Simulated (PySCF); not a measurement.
CH₆GeO, SMILES [CH3][GeH2][OH]. Atoms are numbered in the order given.

```xyz
9

Ge    -0.0984     0.3354     0.0867
C      1.6641    -0.5238     0.1227
O     -1.3389    -0.7879    -0.5667
H     -0.1301     1.5183    -0.8972
H     -0.5059     0.7923     1.5113
H      1.6631    -1.3900     0.8019
H      2.4259     0.1909     0.4720
H      1.9365    -0.8665    -0.8865
H     -1.5140    -1.5327     0.0225
```
Charge 0, spin multiplicity 1.

Coordinates come from a B3LYP-D3(BJ)/def2-SVP optimisation. The values are those of a single conformer.

These are TDA-CAM-B3LYP/def2-SVPD (PySCF 2.14.0) values and carry that method's errors.

Vertical excitations. Isolated molecule, no solvent.

Computed excitation energies, oscillator strengths and character:
| state | energy (eV) | λ (nm) | f | main pairs |
|---|---|---|---|---|
| S1 | 6.88 | 180 | 0.018 | HOMO→LUMO 80 %, HOMO→LUMO+1 14 % |
| S2 | 7.83 | 158 | 0.004 | HOMO→LUMO+1 45 %, HOMO−1→LUMO 34 %, HOMO−1→LUMO+1 8 % |
| S3 | 7.87 | 157 | 0.048 | HOMO−1→LUMO 44 %, HOMO→LUMO+1 33 %, HOMO→LUMO 10 % |
| S4 | 8.41 | 147 | 0.198 | HOMO→LUMO+2 79 % |
| S5 | 8.51 | 146 | 0.032 | HOMO−2→LUMO 36 %, HOMO→LUMO+3 33 %, HOMO−1→LUMO+1 8 %, HOMO−2→LUMO+1 8 % |
| S6 | 8.56 | 145 | 0.027 | HOMO−1→LUMO+1 56 % |
| S7 | 8.91 | 139 | 0.157 | HOMO−3→LUMO 55 % |
| S8 | 8.96 | 138 | 0.044 | HOMO−1→LUMO+2 51 %, HOMO→LUMO+3 12 % |
| S9 | 9.15 | 136 | 0.080 | HOMO→LUMO+3 34 %, HOMO−2→LUMO 22 %, HOMO−1→LUMO+2 15 %, HOMO−2→LUMO+1 6 % |
| S10 | 9.24 | 134 | 0.010 | HOMO→LUMO+4 48 %, HOMO−1→LUMO+2 15 %, HOMO→LUMO+5 13 % |
| T1 | 6.47 | 192 | 0 | HOMO→LUMO 70 %, HOMO→LUMO+1 17 % |
| T2 | 7.37 | 168 | 0 | HOMO−1→LUMO 58 %, HOMO−1→LUMO+1 20 % |
| T3 | 7.53 | 165 | 0 | HOMO→LUMO+1 65 %, HOMO→LUMO 16 % |
| T4 | 7.73 | 160 | 0 | HOMO→LUMO+2 66 % |
Triplets are in the Tamm–Dancoff approximation.
